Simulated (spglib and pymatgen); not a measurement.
```cif
data_Ga4K4Sb16
_chemical_formula_sum 'K4 Ga4 Sb16'
_space_group_name_H-M_alt 'Pnma'
_space_group_IT_number 62
_space_group_name_Hall '-P 2ac 2n'
_cell_length_a 10.50251
_cell_length_b 4.24280
_cell_length_c 17.99406
_cell_angle_alpha 90.000
_cell_angle_beta 90.000
_cell_angle_gamma 90.000
loop_
_atom_site_label
_atom_site_type_symbol
_atom_site_symmetry_multiplicity
_atom_site_Wyckoff_symbol
_atom_site_fract_x
_atom_site_fract_y
_atom_site_fract_z
_atom_site_occupancy
K1 K 4 c 0.32001 0.25000 0.06613 1
Ga1 Ga 4 c 0.18268 0.25000 0.86921 1
Sb1 Sb 4 c 0.17057 0.25000 0.39827 1
Sb2 Sb 4 c 0.11170 0.25000 0.72651 1
Sb3 Sb 4 c 0.03255 0.75000 0.05060 1
Sb4 Sb 4 c 0.06977 0.25000 0.25136 1
```

**Question.** Compute the powder pattern for Cu Kα1 radiation (λ = 1.54056 Å).

**Answer.** Simulated powder pattern, Cu Kα1, λ = 1.54056 Å (kinematic, ideal powder, no thermal factors, no anomalous dispersion; the 30 strongest lines at most, above 1 %, up to 2θ = 90°):

```tsv
2θ (°)	I/Imax (%)	hkl
9.74	31	(101)
9.82	33	(002)
12.95	60	(102)
17.01	31	(103)
24.68	52	(112)
25.91	40	(301)
26.06	59	(204)
26.99	84	(210)
28.79	100	(212)
29.77	47	(006)
30.15	64	(114)
30.90	60	(213)
30.98	40	(106)
34.65	20	(312)
35.59	16	(402)
40.61	25	(216)
41.02	17	(017)
41.64	32	(412)
42.58	52	(020)
43.20	22	(413)
43.65	15	(307)
45.14	35	(316)
45.31	40	(414)
46.18	13	(109)
48.97	35	(218)
49.42	19	(512)
50.52	12	(321)
50.61	19	(224)
52.82	18	(026)
53.59	16	(126)
```

Structure: Materials Project mp-29374, relaxed with DFT. Worked out with spglib and pymatgen to 0.01 Å.
